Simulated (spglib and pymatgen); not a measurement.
Space group C2/c (No. 15); a = 10.8750 Å, b = 5.4123 Å, c = 7.4681 Å, α = γ = 90.00°, β = 99.64°

| atom | site | symmetry | x | y | z |
|---|---|---|---|---|---|
| P | 8f | 1 | 0.1585 | 0.4058 | 0.2763 |
| Pt | 8f | 1 | 0.3811 | 0.2253 | 0.0314 |
| Pt | 8f | 1 | 0.1444 | 0.2246 | 0.5961 |
| Pt | 4e | 2 | 0.0000 | 0.1112 | 0.2500 |

Problem. Compute the powder pattern for neutron radiation (λ = 1.5401 Å).

Solution. Simulated powder pattern, neutron, λ = 1.5401 Å (kinematic, ideal powder, no thermal factors, coherent scattering alone; the 30 strongest lines at most, above 1 %, up to 2θ = 90°):

```
2θ (°)  d (Å)  I/Imax (%)       hkl
------  -----  ----------  --------
29.93   2.982          19     (310)
33.06   2.706          34     (020)
33.39   2.680          38     (400)
33.93   2.639          29     (311)
38.03   2.363          31  (-4 0 2)
38.28   2.348          29  (-2 2 1)
39.88   2.258         100  (-1 1 3)
41.36   2.180          39     (022)
41.50   2.174          14     (312)
47.70   1.904          41     (420)
51.05   1.787          13     (600)
51.27   1.780          36  (-4 2 2)
51.36   1.777          44     (313)
52.52   1.740          18  (-1 3 1)
53.25   1.718          13     (131)
54.54   1.681          12  (-5 1 3)
64.70   1.439          12  (-1 1 5)
70.14   1.340          14     (800)
72.51   1.302          21     (333)
73.71   1.284          32  (-5 1 5)
73.80   1.283          12     (241)
74.65   1.270          24     (042)
75.15   1.263          16  (-5 3 3)
75.86   1.253          16     (315)
76.61   1.242          12  (-2 0 6)
79.21   1.208          19     (440)
80.17   1.196          26  (-8 2 2)
81.29   1.182          35     (713)
84.06   1.150          41  (-1 3 5)
85.82   1.131          28     (731)
```

Structure: Materials Project mp-13871, relaxed with DFT. By spglib and pymatgen, symprec 0.01 Å.
